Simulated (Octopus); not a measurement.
SMILES: ClCl
```xyz
2

Cl     0.0000     0.0000    -0.9883
Cl     0.0000     0.0000     0.9883
```
Charge 0, spin multiplicity 1.
The geometry was relaxed with LDA in Octopus (forces under 0.06 eV/Å on a finer grid). It is a stationary point with the symmetry of its GFN2-xTB start, without a frequency check.

Computed with Octopus (real-space grid): LDA and adiabatic-LDA linear response, grid spacing 0.19 Å, spheres of 5 Å around the atoms, PseudoDojo for Cl. Pair space: 7 × 8, truncated.

| level | lowest excitation (eV) |
|---|---|
| Kohn-Sham eigenvalue difference | 3.00 |
| single-pole (Petersilka) | 3.66 |
| Tamm-Dancoff | ___ |
| full Casida | ___ |
| triplet, Tamm-Dancoff | 2.72 |
| triplet, full Casida | 2.70 |

### Question
Fill in the missing energies (each is the lowest root at that level, bright or dark, and need not be the same state at every level).

### Answer

- Tamm-Dancoff, lowest excitation (eV): 3.63
- full Casida, lowest excitation (eV): 3.56
